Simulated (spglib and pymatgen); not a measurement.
## Sr4Ru3O10: a form to analyse

Space group Cmce (No. 64); a = 28.734 Å, b = c = 5.517 Å, α = β = γ = 90.00°

| atom | site | symmetry | x | y | z |
|---|---|---|---|---|---|
| Sr | 8d | 2.. | 0.2961 | 0.0000 | 0.0000 |
| Sr | 8d | 2.. | 0.4301 | 0.0000 | 0.0000 |
| Ru | 8d | 2.. | 0.1400 | 0.0000 | 0.0000 |
| Ru | 4a | 2/m.. | 0.0000 | 0.0000 | 0.0000 |
| O | 8f | m.. | 0.0000 | 0.2970 | 0.2031 |
| O | 16g | 1 | 0.3610 | 0.2159 | 0.2159 |
| O | 8d | 2.. | 0.2103 | 0.0000 | 0.0000 |
| O | 8d | 2.. | 0.0687 | 0.0000 | 0.0000 |

### Question
Which lines does a powder of this crystal give with neutron radiation (λ = 1.5401 Å)?

### Answer
Simulated powder pattern, neutron, λ = 1.5401 Å (kinematic, ideal powder, no thermal factors, coherent scattering alone; the 30 strongest lines at most, above 1 %, up to 2θ = 90°):

| 2θ (°) | d (Å) | I/Imax (%) | hkl |
|---|---|---|---|
| 6.14 | 14.367 | 11 | (200) |
| 18.51 | 4.789 | 8.3 | (600) |
| 22.98 | 3.865 | 9.0 | (111) |
| 31.61 | 2.828 | 21 | (711) |
| 32.42 | 2.758 | 33 | (020)+(002) |
| 37.59 | 2.390 | 20 | (602)+(620) |
| 37.61 | 2.389 | 6.0 | (312) |
| 38.54 | 2.333 | 6.3 | (421) |
| 41.22 | 2.188 | 55 | (802)+(820) |
| 44.07 | 2.052 | 54 | (14 0 0) |
| 45.53 | 1.990 | 5.5 | (10 2 0)+(10 0 2) |
| 46.51 | 1.950 | 100 | (022) |
| 50.78 | 1.796 | 5.1 | (16 0 0) |
| 52.49 | 1.741 | 9.7 | (113)+(131) |
| 55.76 | 1.647 | 19 | (14 2 0)+(14 0 2) |
| 57.32 | 1.606 | 26 | (713)+(731) |
| 66.00 | 1.414 | 97 | (14 2 2) |
| 67.88 | 1.379 | 47 | (004)+(040) |
| 68.43 | 1.369 | 9.7 | (13 1 3)+(13 3 1) |
| 71.06 | 1.325 | 6.6 | (314) |
| 71.31 | 1.321 | 9.4 | (16 2 2) |
| 71.67 | 1.315 | 7.2 | (441) |
| 77.25 | 1.234 | 29 | (042)+(024) |
| 78.82 | 1.213 | 5.1 | (10 4 1) |
| 80.28 | 1.195 | 5.1 | (624)+(642) |
| 80.58 | 1.191 | 6.7 | (11 1 4) |
| 81.44 | 1.180 | 29 | (22 0 2)+(22 2 0) |
| 82.61 | 1.167 | 22 | (824)+(842) |
| 84.55 | 1.145 | 61 | (14 0 4)+(14 4 0) |
| 89.50 | 1.094 | 5.5 | (16 0 4)+(16 4 0) |

Structure: Materials Project mp-680680, relaxed with DFT. By spglib and pymatgen, symprec 0.01 Å.
